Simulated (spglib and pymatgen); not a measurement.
This cell was written in a non-standard basis with a shifted origin.

```cif
data_Ge6Pr2Ti2
_chemical_formula_sum 'Ge6 Pr2 Ti2'
_space_group_name_H-M_alt 'P 1'
_space_group_IT_number 1
_cell_length_a 6.27056
_cell_length_b 6.27056
_cell_length_c 8.61333
_cell_angle_alpha 68.654
_cell_angle_beta 111.346
_cell_angle_gamma 60.000
loop_
_space_group_symop_operation_xyz
  'x, y, z'
loop_
_atom_site_label
_atom_site_type_symbol
_atom_site_fract_x
_atom_site_fract_y
_atom_site_fract_z
_atom_site_occupancy
Ge1 Ge 0.27791 0.42863 0.97829 1
Ge2 Ge 0.27791 0.83520 0.97829 1
Ge3 Ge 0.87134 0.83520 0.97829 1
Ge4 Ge 0.17353 0.73082 0.47829 1
Ge5 Ge 0.58010 0.73082 0.47829 1
Ge6 Ge 0.17353 0.13739 0.47829 1
Pr1 Pr 0.64238 0.19968 0.47829 1
Pr2 Pr 0.80905 0.36635 0.97829 1
Ti1 Ti 0.22572 0.28301 0.72829 1
Ti2 Ti 0.72572 0.78301 0.22829 1
```

Problem. Reduce this cell to its standard setting and name the space group.

Solution. Hexagonal, point group 6/mmm, Pearson symbol hP10; the primitive cell holds 10 atoms. Sites, in one of the equivalent choices of origin:

Space group P6₃/mmc (No. 194); a = b = 6.2706 Å, c = 5.9050 Å, α = β = 90.00°, γ = 120.00°

| atom | site | symmetry | x | y | z |
|---|---|---|---|---|---|
| Pr | 2c | -6m2 | 0.3333 | 0.6667 | 0.2500 |
| Ti | 2a | -3m. | 0.0000 | 0.0000 | 0.0000 |
| Ge | 6h | mm2 | 0.3956 | 0.1978 | 0.2500 |

The structure is the DFT-relaxed one (GGA, GGA+U or r2SCAN) of Materials Project entry mp-1206304. By spglib and pymatgen, symprec 0.01 Å.
